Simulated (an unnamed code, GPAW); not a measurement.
**Screening of a field by 2H-VOSe under W2COS MXene, AA'**

Wanted: the out-of-plane polarisability of 2H-VOSe under W2COS MXene, AA'.

Main program and level: GPAW 26.7.0 and the unnamed code; unnamed-code plane waves; layer without images along its normal, relaxation of atoms and in-plane cell, with D3(BJ) dispersion, in the first sound run; inputs show where later runs differ.

## Step 1: The structure

The cell holds 8 atoms: 1 Se, 1 V, 2 O, 1 S, 2 W and 1 C. Its edges and angles: a = 3.099 Å, b = 3.099 Å, c = 27.205 Å, α = 90.0°, β = 90.0°, γ = 120.0°. Regions: layer 1: 2H-VOSe, 3 atoms (1 Se, 1 V and 1 O); layer 2: W2COS MXene, 5 atoms (1 S, 2 W, 1 C and 1 O). Vacuum lies along c.

## Step 2: Relaxation

The atoms are relaxed first, since the surface dipole, and with it the work function, follows the positions of the outer layers.

input.yaml

```yaml
crystal:
  lattice:
    - [3.099061, 0.0, 0.0]
    - [-1.5495305, 2.6838655539, 0.0]
    - [0.0, 0.0, 27.2050530488]
  atoms:
    - { symbol: Se, position: [0.3333333333, 0.6666666667, 0.2940630178] }
    - { symbol: V, position: [0.0, 0.0, 0.3637792385], spin: 1.0 }
    - { symbol: O, position: [0.3333333333, 0.6666666667, 0.4020508538] }
    - { symbol: S, position: [0.0, 0.0, 0.5104865917] }
    - { symbol: W, position: [0.6666666667, 0.3333333333, 0.5745129223] }
    - { symbol: C, position: [0.3333333333, 0.6666666667, 0.6198428369] }
    - { symbol: W, position: [0.0, 0.0, 0.6651727513] }
    - { symbol: O, position: [0.6666666667, 0.3333333333, 0.7059369822] }
  periodic: [true, true, false]
magnetization:
  spin_polarized: true
kpoints:
  mp_grid: { grid: [12, 12, 1] }
hamiltonian:
  xc: pbe
  dispersion: d3bj
scf:
  occupations: { method: fermi_dirac, width: 0.05 }
relax:
  f_tol: 0.01
  max_steps: 90
  cell: {}
```

The run is started by

```
dft run input.yaml --threads 4 --pin off --max-ram 8192MiB --backend cpu --events-out ev --progress --plain --runs-dir out
```

Numbers of over 12 decimals in the logs are rounded to 6 here.

The program printed:

```text
Warning: crystal.periodic: the lattice vector that does not repeat stood 0.000° off the slab's normal, 27.205 Å along it as the deck builds it. The run solves the slab on a vector along the normal, 46.210 Å long, with every atom where it was (on the deck's vector they left 16.00 Å outside them, and the widest stretch free of ions among them is 2.95 Å). A fractional position that the run reports is one of the run's ce [...]
crystal.periodic: the lattice vector that does not repeat stood 0.000° off the slab's normal, 27.205 Å along it as the deck builds it. The run solves the slab on a vector along the normal, 46.210 Å long, with every atom where it was (on the deck's vector they left 16.00 Å outside them, and the widest stretch free of ions among them is 2.95 Å). A fractional position that the run reports is one of the run's cell, which [...]
Engine: dft, aarch64-unknown-linux-gnu
Pseudopotentials: kind: paw
Pseudopotential: Se, paw, valence charge 16, recommended cutoff 420 eV (normal), Se.paw
Pseudopotential: V, paw, valence charge 13, recommended cutoff 420 eV (normal), V.paw
Pseudopotential: O, paw, valence charge 6, recommended cutoff 420 eV (normal), O.paw
Pseudopotential: S, paw, valence charge 6, recommended cutoff 420 eV (normal), S.paw
Pseudopotential: W, paw, valence charge 14, recommended cutoff 420 eV (normal), W.paw
Pseudopotential: C, paw, valence charge 4, recommended cutoff 420 eV (normal), C.paw
Functional definition: PBE
  parameter kappa = 0.804
  parameter beta = 0.066725
  exchange = pbe_x(kappa = kappa, mu = beta*pi^2/3)
  correlation = pbe_c(beta = beta)
Crystal: 8 atoms, lattice volume = 384.351 Å³
Basis set: ecut = 420 eV, 7487 PW (Γ), exchange–correlation on 48×48×640 points (8 copies of the dense FFT grid, shifted against one another)
Bands: 48, of which v1, the nominal top of the filled ones, is band 40 counted from 1 (39 counted from 0)
Symmetry: 6 space group operations
Space group: P3m1 (ITA 156), of the structure as read, at distance tolerance 7.3e-5 Å
Magnetic group: BNS 156.49 (UNI 1279), of the structure as read, at distance tolerance 7.3e-5 Å
k-points: 19 of 144 (time reversal used)
Non-local potential: Se, projectors of the file, l = 0: 2, l = 1: 2, l = 2: 3, l = 3: 1
Non-local potential: V, projectors of the file, l = 0: 3, l = 1: 2, l = 2: 3, l = 3: 1
Non-local potential: O, projectors of the file, l = 0: 2, l = 1: 2, l = 2: 1
Non-local potential: S, projectors of the file, l = 0: 2, l = 1: 2, l = 2: 2
Non-local potential: W, projectors of the file, l = 0: 3, l = 1: 2, l = 2: 2, l = 3: 1
Non-local potential: C, projectors of the file, l = 0: 2, l = 1: 2, l = 2: 1
PAW form: soft (Blöchl's): semilocal exchange-correlation on the pseudo side does not see the compensation charge
PAW one-centre angular grid: Se, 590 points (default); XC on 64 Gauss nodes
PAW one-centre angular grid: V, 590 points (default); XC on 64 Gauss nodes
PAW one-centre angular grid: O, 110 points (default); XC on 64 Gauss nodes
PAW one-centre angular grid: S, 110 points (default); XC on 64 Gauss nodes
PAW one-centre angular grid: W, 590 points (default); XC on 64 Gauss nodes
PAW one-centre angular grid: C, 110 points (default); XC on 64 Gauss nodes
Starting moments: Σ|m| = 1 μB on 1 of 8 sites
Initial wavefunctions: pseudopotential atomic-orbital guess
Functional: x = pbe(κ = 0.804, μ = 0.219515), c = pbe(β = 0.066725)
SCF iter   1: F=—  HF=-31448.770158 eV  |F-HF|=—  |Δ(HF+E_count)|=         —  Δρ=3.65e-2 (↑3.65e-2 ↓3.48e-2)  dr2=3.35e1  dr2_m=8.58e-2  M=0.554 μB ∫|m|=0.837 μB  β_m=0.30  ethr=3.10e-3  ⟨swp⟩=13.3  Hψ=11541  notcnv=0
Mixer restart at iter 1: flushing history
preconditioner: auto → LDOS  [metal: Δε(μ)=0.004 eV  Ē_g=9.360 eV  σ=0.050 eV  W_gap=0.02  n_scr=30 (ndim 8)  ℏωp=12.7 eV  f_vac=0.684  D(μ)=4.69/eV (n_scr^D=20)]
spin=Collinear: LDOS preconditioning applied to the charge; magnetization (m = ρ↑ − ρ↓) channel mixes plain (no charge-response kernel on spin).
SCF iter   2: F=—  HF=-31444.475909 eV  |F-HF|=—  |Δ(HF+E_count)|=    4.29e0  Δρ=2.09e-2 (↑2.09e-2 ↓2.00e-2)  dr2=1.41e1  dr2_m=2.80e-2  M=0.619 μB ∫|m|=0.887 μB  β_m=0.49  ethr=3.10e-3  ⟨swp⟩=4.0  Hψ=4072  notcnv=0  defer=42
SCF iter   3: F=—  HF=-31442.496815 eV  |F-HF|=—  |Δ(HF+E_count)|=    1.98e0  Δρ=5.46e-3 (↑4.45e-3 ↓5.46e-3)  dr2=5.77e-1  dr2_m=4.57e-3  M=0.769 μB ∫|m|=0.964 μB  β_m=0.56  ethr=3.10e-3  ⟨swp⟩=4.5  Hψ=4433  notcnv=0  defer=40
SCF iter   4: F=—  HF=-31442.499999 eV  |F-HF|=—  |Δ(HF+E_count)|=   3.18e-3  Δρ=2.23e-3 (↑1.79e-3 ↓2.23e-3)  dr2=9.40e-2  dr2_m=1.27e-3  M=0.758 μB ∫|m|=0.963 μB  β_m=0.75  ethr=7.31e-4  ⟨swp⟩=3.9  Hψ=3527  notcnv=0  defer=22
SCF iter   5: F=—  HF=-31442.510582 eV  |F-HF|=—  |Δ(HF+E_count)|=         —  Δρ=5.86e-4 (↑4.80e-4 ↓5.86e-4)  dr2=2.91e-2  dr2_m=2.99e-4  M=0.772 μB ∫|m|=0.986 μB  β_m=0.75  ethr=1.19e-4  ⟨swp⟩=3.3  Hψ=3976  notcnv=0  defer=22
SCF iter   6: F=—  HF=-31442.510448 eV  |F-HF|=—  |Δ(HF+E_count)|=   1.34e-4  Δρ=3.17e-4 (↑2.76e-4 ↓3.17e-4)  dr2=1.38e-2  dr2_m=3.49e-5  M=0.771 μB ∫|m|=0.990 μB  β_m=0.75  ethr=3.68e-5  ⟨swp⟩=2.9  Hψ=3129  notcnv=0  defer=22
SCF iter   7: F=—  HF=-31442.510276 eV  |F-HF|=—  |Δ(HF+E_count)|=   1.72e-4  Δρ=1.42e-4 (↑1.18e-4 ↓1.42e-4)  dr2=3.22e-3  dr2_m=3.48e-6  M=0.768 μB ∫|m|=0.987 μB  β_m=0.64  ethr=1.75e-5  ⟨swp⟩=2.5  Hψ=2295  notcnv=0  defer=22
SCF iter   8: F=—  HF=-31442.510273 eV  |F-HF|=—  |Δ(HF+E_count)|=   3.43e-6  Δρ=7.38e-5 (↑5.97e-5 ↓7.38e-5)  dr2=8.95e-5  dr2_m=9.60e-6  M=0.764 μB ∫|m|=0.985 μB  β_m=0.75  ethr=4.08e-6  ⟨swp⟩=2.5  Hψ=2498  notcnv=0  defer=22
SCF iter   9: F=—  HF=-31442.510312 eV  |F-HF|=—  |Δ(HF+E_count)|=   3.92e-5  Δρ=4.26e-5 (↑4.11e-5 ↓4.26e-5)  dr2=1.72e-5  dr2_m=4.76e-6  M=0.763 μB ∫|m|=0.983 μB  β_m=0.88  ethr=1.13e-7  ⟨swp⟩=3.4  Hψ=4077  notcnv=0  defer=22
SCF iter  10: F=—  HF=-31442.510313 eV  |F-HF|=—  |Δ(HF+E_count)|=   6.16e-7  Δρ=3.46e-5 (↑2.41e-5 ↓3.46e-5)  dr2=9.72e-6  dr2_m=1.64e-6  M=0.763 μB ∫|m|=0.981 μB  β_m=0.75  ethr=2.17e-8  ⟨swp⟩=3.6  Hψ=4171  notcnv=0  defer=22
SCF iter  11: F=—  HF=-31442.510312 eV  |F-HF|=—  |Δ(HF+E_count)|=   8.65e-7  Δρ=7.06e-6 (↑5.46e-6 ↓7.06e-6)  dr2=2.41e-6  dr2_m=1.14e-7  M=0.763 μB ∫|m|=0.982 μB  β_m=0.73  ethr=1.23e-8  ⟨swp⟩=3.0  Hψ=3793  notcnv=0  defer=22
SCF iter  12: F=—  HF=-31442.510312 eV  |F-HF|=—  |Δ(HF+E_count)|=   2.25e-7  Δρ=2.87e-6 (↑2.87e-6 ↓2.48e-6)  dr2=4.60e-8  dr2_m=2.31e-8  M=0.763 μB ∫|m|=0.982 μB  β_m=0.87  ethr=3.06e-9  ⟨swp⟩=2.0  Hψ=2465  notcnv=0  defer=22
[...]
relax step   5: F+E_penalty+E_count = -31443.14028260 eV  Δ(F+E_penalty+E_count) = -7.433e-3 eV  max|allowed force component| = 5.412e-2 eV/Å  Δτ_max = 0.0237 Å  P = -0.387 N/m  Ω = 386.447 Å³  energy of the carried Pulay correction = -1.156e-3 eV  fix = [c, alpha, beta]  reactions: c -0.000 N/m  (9 SCF iters, dr2 threshold 8.00e-7 eV, accepted)
[...]
relax step   6: F+E_penalty+E_count = -31443.14081205 eV  Δ(F+E_penalty+E_count) = -5.294e-4 eV  max|allowed force component| = 4.208e-2 eV/Å  Δτ_max = 0.0247 Å  P = +0.039 N/m  Ω = 386.077 Å³  energy of the carried Pulay correction = -9.530e-4 eV  fix = [c, alpha, beta]  reactions: c +0.000 N/m  (9 SCF iters, dr2 threshold 1.83e-7 eV, accepted)
[...]
relax step   7: F+E_penalty+E_count = -31443.14093591 eV  Δ(F+E_penalty+E_count) = -1.239e-4 eV  max|allowed force component| = 1.979e-2 eV/Å  Δτ_max = 0.0113 Å  P = +0.028 N/m  Ω = 386.013 Å³  energy of the carried Pulay correction = -9.174e-4 eV  fix = [c, alpha, beta]  reactions: c +0.000 N/m  (9 SCF iters, dr2 threshold 1.11e-7 eV, accepted)
[...]
relax step   8: F+E_penalty+E_count = -31443.14093259 eV  Δ(F+E_penalty+E_count) = +3.313e-6 eV  max|allowed force component| = 5.200e-3 eV/Å  Δτ_max = 0.0010 Å  P = -0.006 N/m  Ω = 386.050 Å³  energy of the carried Pulay correction = -9.379e-4 eV  fix = [c, alpha, beta]  reactions: c -0.000 N/m  (6 SCF iters, dr2 threshold 2.45e-8 eV, accepted)
Initial wavefunctions: pseudopotential atomic-orbital guess (no wavefunctions were taken with the density)
iter 1 solved again at ethr=2.30e-7 eV; its pass at ethr=3.10e-3 eV (dr2=1.82e-4 eV) is discarded
SCF iter   1: F=—  HF=-31443.139897 eV  |F-HF|=—  |Δ(HF+E_count)|=         —  Δρ=3.51e-5 (↑3.51e-5 ↓3.47e-5)  dr2=6.19e-7  dr2_m=1.49e-9  M=0.608 μB ∫|m|=0.748 μB  β_m=0.65  ethr=2.30e-7  ⟨swp⟩=7.1  Hψ=21564  notcnv=0
preconditioner: auto → LDOS  [metal: Δε(μ)=0.026 eV  Ē_g=8.445 eV  σ=0.050 eV  W_gap=0.13  n_scr=26 (ndim 8)  ℏωp=12.7 eV  f_vac=0.707  D(μ)=3.17/eV (n_scr^D=16)]
spin=Collinear: LDOS preconditioning applied to the charge; magnetization (m = ρ↑ − ρ↓) channel mixes plain (no charge-response kernel on spin).
SCF iter   2: F=—  HF=-31443.141499 eV  |F-HF|=—  |Δ(HF+E_count)|=   1.60e-3  Δρ=1.23e-5 (↑1.23e-5 ↓1.22e-5)  dr2=1.19e-7  dr2_m=1.10e-9  M=0.608 μB ∫|m|=0.748 μB  β_m=0.59  ethr=7.83e-10  ⟨swp⟩=5.3  Hψ=6333  notcnv=0
SCF iter   3: F=—  HF=-31443.141892 eV  |F-HF|=—  |Δ(HF+E_count)|=   3.93e-4  Δρ=2.70e-6 (↑2.70e-6 ↓2.68e-6)  dr2=1.73e-8  dr2_m=3.62e-11  M=0.608 μB ∫|m|=0.748 μB  β_m=0.56  ethr=1.50e-10  ⟨swp⟩=3.9  Hψ=3737  notcnv=0
SCF iter   4: F=—  HF=-31443.141941 eV  |F-HF|=—  |Δ(HF+E_count)|=   4.91e-5  Δρ=4.47e-7 (↑4.42e-7 ↓4.47e-7)  dr2=2.78e-9  dr2_m=1.01e-11  M=0.608 μB ∫|m|=0.748 μB  β_m=0.62  ethr=2.19e-11  ⟨swp⟩=4.1  Hψ=3865  notcnv=0
SCF iter   5: F=—  HF=-31443.141943 eV  |F-HF|=—  |Δ(HF+E_count)|=   2.34e-6  Δρ=1.82e-7 (↑1.82e-7 ↓1.79e-7)  dr2=1.03e-9  dr2_m=2.89e-12  M=0.608 μB ∫|m|=0.748 μB  β_m=0.61  ethr=3.52e-12  ⟨swp⟩=3.7  Hψ=3904  notcnv=0
SCF iter   6: F=—  HF=-31443.141962 eV  |F-HF|=—  |Δ(HF+E_count)|=   1.86e-5  Δρ=4.87e-8 (↑4.87e-8 ↓4.36e-8)  dr2=1.11e-10  dr2_m=9.15e-13  M=0.608 μB ∫|m|=0.748 μB  β_m=0.61  ethr=1.30e-12  ⟨swp⟩=5.3  Hψ=4816  notcnv=0
SCF iter   7: F=—  HF=-31443.141962 eV  |F-HF|=—  |Δ(HF+E_count)|=   2.16e-8  Δρ=2.28e-8 (↑2.28e-8 ↓1.96e-8)  dr2=1.49e-11  dr2_m=2.49e-13  M=0.608 μB ∫|m|=0.748 μB  β_m=0.81  ethr=1.00e-12  ⟨swp⟩=1.4  Hψ=1910  notcnv=0
SCF iter   8: F=-31443.141962 eV  HF=-31443.141962 eV  |F-HF|=6.51e-10  |Δ(HF+E_count)|=  3.82e-10  Δρ=1.17e-8 (↑1.00e-8 ↓1.17e-8)  dr2=2.95e-12  dr2_m=2.57e-14  M=0.608 μB ∫|m|=0.748 μB  ethr=1.00e-12  ⟨swp⟩=9.8  Hψ=12982  notcnv=0
SCF 9 converged in 8 iterations: F = -31443.141962 eV  dr2 = 2.95e-12
relax step   9: F+E_penalty+E_count = -31443.14196207 eV  Δ(F+E_penalty+E_count) = -1.029e-3 eV  max|allowed force component| = 5.085e-3 eV/Å  Δτ_max = 0.0000 Å  P = +0.020 N/m  Ω = 386.050 Å³  fix = [c, alpha, beta]  reactions: c +0.000 N/m  stress off target by 1.96e-2 N/m on what of the cell is left free  SCF on the basis re-selected at this cell (its energy is not comparable with the rows above)  (8 SCF iters)
basis re-selected at this cell: Δ(F+E_penalty+E_count) = -1.029e-3 eV, ΔP = +0.026 N/m vs the last step (what re-selecting the basis moved, of the pressure what is left beyond the Pulay correction that the steps carried, after the strain that the cell walked since its last selection, with what the two solves' SCF thresholds leave and, on support functions, any second-order correction that the steps lacked; it is no m [...]
SCF converged after 8 iterations
Magnetization: 0.6083 μB (39.8042 up, 39.1958 down)
Absolute magnetization: 0.7448 μB (∫|ρ↑−ρ↓|, with the PAW one-centre terms)
Spin contamination: 0.0278 ħ² per cell (⟨S²⟩ above its minimum at these occupations)
Per-site moments (μB) at R_I (Å): [(-0.045920, 1.035676), (0.436622, 0.826000), (0.040382, 0.826000), (-5.113586271403312e-6, 1.010613), (0.000660249, 0.876259), (-0.000436087, 0.865630), (0.000504505, 0.865630), (-0.000383436, 0.876353)]
Free energy (F): -31443.141962 eV
Harris-Foulkes:  -31443.141962 eV  (|F-HF|=6.51e-10)
Internal energy: -31443.116407 eV  (E = F + TS)
E sigma→0 (E₀):  -31443.129185 eV
Entropy (-TS):   -0.025555 eV (-3.194 meV/atom)
Fermi energy:    -5.303901 eV
--- Per-component energies (eV) ---
  E_band       = -2354.366370
  E_kinetic    = 1906.867545
  E_local      = -497551.223343  (includes V_loc(G=0)·N_el)
  E_nonlocal   = -491.048201
  E_hartree    = 247584.884430
  E_xc         = -1063.569360
  E_vxc        = -1079.446082  (∫ρ·V_xc dr)
  E_paw        = -21162.762853  (= ΣΔE_a)
  E_vpaw       = -309.289457  (= ΣTr[D̂ρ^β])
  E_aug_tail   = 0.004382  (compensation charges beyond the density's cutoff)
  E_ewald      = 239336.239174
  E_disp       = -2.508182  (pairwise vdW)
  E_smearing   = -0.025555  (= −TS)
  E_closure    = -0.000000  (closes the sum)
  Σ components = -31443.141962   (vs F -31443.141962, Δ=0.00e0)
--- Forces (eV/Å), atoms counted from 1 ---
  atom   1  Se     0.00000000    -0.00000000     0.00117859
  atom   2  V      0.00000000    -0.00000000    -0.00028320
  atom   3  O      0.00000000    -0.00000000    -0.00069120
  atom   4  S      0.00000000     0.00000000     0.00032377
  atom   5  W      0.00000000     0.00000000    -0.00281294
  atom   6  C      0.00000000    -0.00000000     0.00454770
  atom   7  W      0.00000000     0.00000000     0.00282289
  atom   8  O      0.00000000     0.00000000    -0.00508548
  max |Σ_I F_I| component: 1.28e-7 eV/Å
--- 2D stress c σ (N/m, compression-positive) ---
        0.019555      -0.000000      -0.000000
        0.000000       0.019555      -0.000000
       -0.000000      -0.000000       0.000000
  P = ½ c Tr σ = 0.0196 N/m
--- Relaxed structure (8 steps of the walk, 8 accepted, 1 SCFs on fresh bases) ---
  F+E_penalty+E_count = -31443.14196207 eV   max|allowed force component| = 5.085e-3 eV/Å   (the final SCF, on the basis selected at the relaxed cell)
  cell:  # Å, volume = 386.0499 Å³
    - [3.105903, 5.064146147335037e-19, 0]
    - [-1.552952, 2.689791, 0]
    - [0, 0, 46.210106]
  atoms:
    - { symbol: Se, position: [0.333333, 0.666667, 0.184196] }
    - { symbol: V, position: [9.251858538812223e-18, -4.394632805834829e-17, 0.222225] }
    - { symbol: O, position: [0.333333, 0.666667, 0.241510] }
    - { symbol: S, position: [9.251858538811293e-18, -4.394632805834945e-17, 0.299335] }
    - { symbol: W, position: [0.666667, 0.333333, 0.335461] }
    - { symbol: C, position: [0.333333, 0.666667, 0.360106] }
    - { symbol: W, position: [9.251858538811305e-18, -4.394632805834944e-17, 0.383694] }
    - { symbol: O, position: [0.666667, 0.333333, 0.408348] }
```

The job ended after 3.2 min (4 threads of Arm Neoverse V2, shared host; peak memory 1.2 GiB).

Relaxation path:

```
step  energy less that of the first step (eV)  largest force component (eV/Å)  volume (Å³)
   1                                   0.0000                          2.0520       384.35
   2                                  -0.5091                          1.1561       381.02
   3                                  -0.5720                          1.1206       385.59
   4                                  -0.6225                          0.3002       385.31
   5                                  -0.6300                          0.0541       386.45
   6                                  -0.6305                          0.0421       386.08
   7                                  -0.6306                          0.0198       386.01
   8                                  -0.6306                          0.0052       386.05
  9*                                  -0.6317                          0.0051       386.05
```

Relaxation steps marked * repeat the geometry before them on a plane-wave basis chosen anew for their cell, so energy and pressure can jump there.

The run keeps the 6 symmetry operations that it works with, so distortions that break them were not tested.

```
cell as run  before  after  change
      a (Å)   3.099  3.106  +0.2 %
      b (Å)   3.099  3.106  +0.2 %
```

The atoms that moved most (Å, along periodic axes as changes of fractional coordinates times the final cell, across vacuum about the mean position):

```
atom     dx     dy      dz  length
 Se1  0.000  0.000   0.512   0.512
  V2  0.000  0.000   0.372   0.372
  W7  0.000  0.000  -0.366   0.366
  O8  0.000  0.000  -0.335   0.335
  O3  0.000  0.000   0.222   0.222
  C6  0.000  0.000  -0.222   0.222
  W5  0.000  0.000  -0.128   0.128
  S4  0.000  0.000  -0.055   0.055
```

This step gave:

```
free energy            : -31443.1420 eV
smearing term TS       : 0.02556 eV
magnetization          : 0.6083 μB
absolute magnetization : 0.7448 μB
site moments           : -0.04592, 0.4366, 0.04038, -5.11e-6, 6.60e-4, -4.36e-4, 5.05e-4, -3.83e-4 μB
symmetry operations    : 6
```

Site moment by atom:

```
atom  site moment (μB)
 Se1            -0.046
  V2             0.437
  O3             0.040
  S4             0.000
  W5             0.001
  C6             0.000
  W7             0.001
  O8             0.000
```

The relaxation lowered the energy of the cell by 0.632 eV.

(Continued in part 2 of 4.)

[Logs are printed without paths, hosts, clocks, repeated set-up lines and the standing remarks that a program may print on its own settings, such as how far it seeks lower states.]

[Hosts, paths, dates, database ids (printed as entryN), source tags and the programs' standing remarks are cut or masked in the printed files.]
